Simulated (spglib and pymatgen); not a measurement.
Simulated powder pattern, Fe Kα, λ = 1.93735 Å (kinematic, ideal powder, no thermal factors, no anomalous dispersion; the 14 strongest lines at most, above 1 %, up to 2θ = 90°):

```json
[
 {"2θ (°)": "30.59", "I/Imax (%)": "9.5"},
 {"2θ (°)": "32.33", "I/Imax (%)": "15"},
 {"2θ (°)": "34.36", "I/Imax (%)": "25"},
 {"2θ (°)": "34.69", "I/Imax (%)": "100"},
 {"2θ (°)": "35.23", "I/Imax (%)": "49"},
 {"2θ (°)": "35.41", "I/Imax (%)": "25"},
 {"2θ (°)": "38.92", "I/Imax (%)": "14"},
 {"2θ (°)": "39.87", "I/Imax (%)": "14"},
 {"2θ (°)": "42.76", "I/Imax (%)": "41"},
 {"2θ (°)": "55.84", "I/Imax (%)": "11"},
 {"2θ (°)": "57.28", "I/Imax (%)": "11"},
 {"2θ (°)": "61.82", "I/Imax (%)": "10"},
 {"2θ (°)": "62.88", "I/Imax (%)": "14"},
 {"2θ (°)": "73.19", "I/Imax (%)": "8.8"}
]
```

Task: To which candidate does the pattern belong?
A. CsHO, P2₁2₁2₁ (No. 19), a = 4.4128 Å, b = 4.4686 Å, c = 13.1894 Å, α = β = γ = 90.00°
B. Cs8In2O7, P2₁/c (No. 14), a = 7.4913 Å, b = 18.8585 Å, c = 7.3106 Å, α = γ = 90.00°, β = 118.88°
C. CsTlO2, P6₃/mmc (No. 194), a = b = 3.5572 Å, c = 13.3865 Å, α = β = 90.00°, γ = 120.00°
D. Cs3PO4, Pnma (No. 62), a = 12.2658 Å, b = 8.9250 Å, c = 6.4516 Å, α = β = γ = 90.00°

Result: B, Cs8In2O7, P2₁/c (No. 14), a = 7.4913 Å, b = 18.8585 Å, c = 7.3106 Å, α = γ = 90.00°, β = 118.88°

Other candidates: CsTlO2, DFT-relaxed, Materials Project mp-1178388; Cs3PO4, DFT-relaxed, Materials Project mp-559808; CsHO, DFT-relaxed, Materials Project mp-642682.

Structure: Materials Project mp-1196865, relaxed with DFT. Worked out with spglib and pymatgen to 0.01 Å.
